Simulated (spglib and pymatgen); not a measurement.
Space group C2/c (No. 15); a = 9.8101 Å, b = 8.1403 Å, c = 6.3026 Å, α = 90.00°, β = 126.72°, γ = 90.00°

| atom | site | symmetry | x | y | z |
|---|---|---|---|---|---|
| Eu | 4e | 2 | 0.0000 | 0.2116 | 0.2500 |
| B | 4e | 2 | 0.0000 | 0.2267 | 0.7500 |
| B | 8f | 1 | 0.2310 | 0.4335 | 0.0909 |
| O | 8f | 1 | 0.1038 | 0.1201 | 0.7082 |
| O | 8f | 1 | 0.2121 | 0.5890 | 0.0111 |
| O | 8f | 1 | 0.3995 | 0.1790 | 0.0063 |

**Question.** Which reflections appear in the electron diffraction pattern down [211]?

**Answer.** one of each Friedel pair, out to 0.85 1/Å (kinematic intensities, thin crystal, no double diffraction; above 0.5 % of the strongest):

```json
[
 {"hkl": "1 -1 -1", "g (1/Å)": "0.201", "d (Å)": "4.979", "I (%)": "63"},
 {"hkl": "2 -2 -2", "g (1/Å)": "0.402", "d (Å)": "2.489", "I (%)": "75"},
 {"hkl": "0 2 -2", "g (1/Å)": "0.466", "d (Å)": "2.146", "I (%)": "100"},
 {"hkl": "1 -3 1", "g (1/Å)": "0.470", "d (Å)": "2.126", "I (%)": "92"},
 {"hkl": "1 1 -3", "g (1/Å)": "0.542", "d (Å)": "1.846", "I (%)": "40"},
 {"hkl": "2 -4 0", "g (1/Å)": "0.553", "d (Å)": "1.807", "I (%)": "47"},
 {"hkl": "2 0 -4", "g (1/Å)": "0.671", "d (Å)": "1.489", "I (%)": "33"},
 {"hkl": "3 -5 -1", "g (1/Å)": "0.687", "d (Å)": "1.456", "I (%)": "6.5"},
 {"hkl": "4 -4 -4", "g (1/Å)": "0.803", "d (Å)": "1.245", "I (%)": "35"},
 {"hkl": "3 -1 -5", "g (1/Å)": "0.830", "d (Å)": "1.205", "I (%)": "9.4"},
 {"hkl": "4 -6 -2", "g (1/Å)": "0.847", "d (Å)": "1.180", "I (%)": "3.6"}
]
```

Structure: Materials Project mp-22248, relaxed with DFT. Analysis: spglib and pymatgen, 0.01 Å.
